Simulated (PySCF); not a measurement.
Gas-phase reaction: 2 CH3F + C2H2 (acetylene) → 2 CHF + 2 CH3

Method: PySCF energies plus ideal-gas RRHO corrections (1 bar). † marks an energy on the PBE0/def2-TZVP geometry and frequencies. MP2 and CCSD(T) freeze the core. Open shells (unrestricted): CH3 (multiplicity 2); the rest are closed-shell singlets. B3LYP is the form with VWN-RPA correlation. CHF: computed as isolated molecules; such fragments, hydroxides, amides, oligomers or adducts are transient or little studied in the gas. MP2 isn't extrapolated to the basis-set limit; its ΔH°(298 K) is 858.2 kJ in def2-SVP and 874.9 kJ in def2-TZVPP. CCSD(T) isn't extrapolated to the basis-set limit; its ΔH°(298 K) is 797.9 kJ in def2-SVP and 808.4 kJ in def2-TZVPP. The harmonic model lacks anharmonicity and excited electronic states, which grow with temperature; levels with a mode under 35 cm⁻¹ are left out.

| level | ΔE electronic, kJ | ΔH°(298 K), kJ | ΔS°(298 K), J/K | ΔG°(1600 K), kJ |
|---|---|---|---|---|
| B3LYP/def2-TZVP† | 848 | 803 | 190 | 484 |
| BLYP/def2-TZVP† | 839 | 794 | 190 | 474 |
| CCSD(T)/def2-TZVPP† | 853 | 808 | 190 | 489 |
| MP2/def2-TZVPP† | 920 | 875 | 190 | 556 |
| PBE0/def2-SVP† | 868 | 823 | 190 | 504 |
| ωB97M-V/def2-TZVP† | 856 | 812 | 190 | 492 |
ΔH° is lowest at BLYP/def2-TZVP† and highest at MP2/def2-TZVPP†. No reference value is set beside these.
